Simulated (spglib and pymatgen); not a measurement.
KSb4F13: a form to analyse

A powder of KSb$_{4}$F$_{13}$ is tetragonal.

Simulated powder pattern, Cu Kα, λ = 1.54184 Å (kinematic, ideal powder, no thermal factors, no anomalous dispersion; the 18 strongest lines at most, above 1 %, up to 2θ = 90°):

```json
[
 {"2θ (°)": "13.29", "I/Imax (%)": "17"},
 {"2θ (°)": "16.86", "I/Imax (%)": "36"},
 {"2θ (°)": "25.38", "I/Imax (%)": "100"},
 {"2θ (°)": "26.76", "I/Imax (%)": "32"},
 {"2θ (°)": "28.16", "I/Imax (%)": "19"},
 {"2θ (°)": "31.80", "I/Imax (%)": "32"},
 {"2θ (°)": "39.24", "I/Imax (%)": "19"},
 {"2θ (°)": "40.62", "I/Imax (%)": "10"},
 {"2θ (°)": "41.60", "I/Imax (%)": "28"},
 {"2θ (°)": "42.93", "I/Imax (%)": "9.6"},
 {"2θ (°)": "48.13", "I/Imax (%)": "8.8"},
 {"2θ (°)": "48.18", "I/Imax (%)": "21"},
 {"2θ (°)": "50.16", "I/Imax (%)": "14"},
 {"2θ (°)": "50.53", "I/Imax (%)": "16"},
 {"2θ (°)": "52.18", "I/Imax (%)": "13"},
 {"2θ (°)": "54.40", "I/Imax (%)": "25"},
 {"2θ (°)": "57.75", "I/Imax (%)": "9.2"},
 {"2θ (°)": "69.79", "I/Imax (%)": "12"}
]
```

### Question
What lattice and cell parameters give these lines?

### Answer
Centring I, a = b = 9.423 Å, c = 6.338 Å, α = β = γ = 90.00°. Lines: 13.29° (110), 16.86° (101), 25.38° (121)+(211), 26.76° (220), 28.16° (002), 31.80° (301), 39.24° (222), 40.62° (330), 41.60° (312)+(132), 42.93° (420)+(240), 48.13° (402), 48.18° (123)+(213), 50.16° (332), 50.53° (341)+(501), 52.18° (303), 54.40° (521)+(251), 57.75° (152)+(512), 69.79° (523)+(253). The structure behind the pattern has space group I-4 (No. 82); the lines alone need not fix it.

Structure: Materials Project mp-27211, relaxed with DFT. Worked out with spglib and pymatgen to 0.01 Å.
